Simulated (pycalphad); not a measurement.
Source of the numbers: pycalphad with the COST 507 light-alloy database (1999); pressure 1 atm. These are 1990s assessments: newer ones move some temperatures and phases. Diffusion is slow at the low end, where real alloys seldom reach equilibrium.

Molar enthalpy of Ti-0.542Nb (wt.%) in equilibrium (SER reference):

```json
[
 {"T (°C)": "2577", "H (kJ/mol)": "112.06", "phases": "LIQUID"},
 {"T (°C)": "2457", "H (kJ/mol)": "106.51", "phases": "LIQUID"},
 {"T (°C)": "2337", "H (kJ/mol)": "100.96", "phases": "LIQUID"},
 {"T (°C)": "2217", "H (kJ/mol)": "95.40", "phases": "LIQUID"},
 {"T (°C)": "2097", "H (kJ/mol)": "89.85", "phases": "LIQUID"},
 {"T (°C)": "1977", "H (kJ/mol)": "84.30", "phases": "LIQUID"},
 {"T (°C)": "1857", "H (kJ/mol)": "78.75", "phases": "LIQUID"},
 {"T (°C)": "1737", "H (kJ/mol)": "73.20", "phases": "LIQUID"},
 {"T (°C)": "1697", "H (kJ/mol)": "71.35", "phases": "LIQUID"},
 {"T (°C)": "1657", "H (kJ/mol)": "55.42", "phases": "BCC_A2"},
 {"T (°C)": "1617", "H (kJ/mol)": "53.93", "phases": "BCC_A2"},
 {"T (°C)": "1497", "H (kJ/mol)": "49.60", "phases": "BCC_A2"},
 {"T (°C)": "1377", "H (kJ/mol)": "45.47", "phases": "BCC_A2"},
 {"T (°C)": "1257", "H (kJ/mol)": "41.52", "phases": "BCC_A2"},
 {"T (°C)": "1137", "H (kJ/mol)": "37.72", "phases": "BCC_A2"},
 {"T (°C)": "1017", "H (kJ/mol)": "34.06", "phases": "BCC_A2"},
 {"T (°C)": "897", "H (kJ/mol)": "30.49", "phases": "BCC_A2"},
 {"T (°C)": "777", "H (kJ/mol)": "22.37", "phases": "HCP_A3"},
 {"T (°C)": "657", "H (kJ/mol)": "18.44", "phases": "HCP_A3"},
 {"T (°C)": "537", "H (kJ/mol)": "14.64", "phases": "HCP_A3"},
 {"T (°C)": "417", "H (kJ/mol)": "10.98", "phases": "HCP_A3"},
 {"T (°C)": "297", "H (kJ/mol)": "7.46", "phases": "HCP_A3"}
]
```

Cooling from 1697 °C to 1657 °C, across the freezing range, releases 15.9 kJ/mol, or 332 J/g. The slope is 46 J/(mol K) in the liquid and 37 J/(mol K) just below the solidus, where it includes any heat of precipitation. Liquidus 1668 °C, solidus 1668 °C. Changes were sought between steps of 40 K, so a narrower field can be missed.

BCC_A2 is bcc; HCP_A3 is hcp.
